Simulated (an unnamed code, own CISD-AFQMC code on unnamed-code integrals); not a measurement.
CH4Ge, SMILES `[CH3][GeH]` (excited triplet) (charge 0, multiplicity 3). This triplet is an excited state, 1.08 eV above the relaxed singlet at the level frozen-core CCSD(T)/cc-pVTZ // PBE0-D3(BJ)/def2-TZVP (unnamed code).

Cartesian coordinates (Å):
```xyz
6

C     -0.6436     0.0009    -0.0205
Ge     1.2191    -0.5536    -0.3579
H     -0.8471    -0.0403     1.0502
H     -1.3188    -0.6769    -0.5409
H     -0.7936     1.0147    -0.3938
H      2.3839     0.2552     0.2629
```
Charge 0, spin multiplicity 3.

Frozen-core correlation energies in cc-pVDZ at a geometry from PBE0-D3(BJ)/def2-TZVP, on an HF energy of -2115.47035 Ha (<S^2> = 2.00). Wave-function levels are from the unnamed code, the walk from an own CISD-AFQMC code on the unnamed code integrals (time step 0.005/Ha, trial state from CCSD amplitudes, largest double 0.03).

```tsv
level	correlation energy (mHa)
MP2	-231.3
CCSD	-264.0
CCSD(T)	-271.5
```

**Question.** What correlation energy does phaseless AFQMC give, and where does it lie among these levels?

**Answer.** -272.5 ± 0.2 mHa (one standard error). AFQMC minus each level: MP2 -41.2 mHa, CCSD -8.5 mHa, CCSD(T) -1.0 mHa.
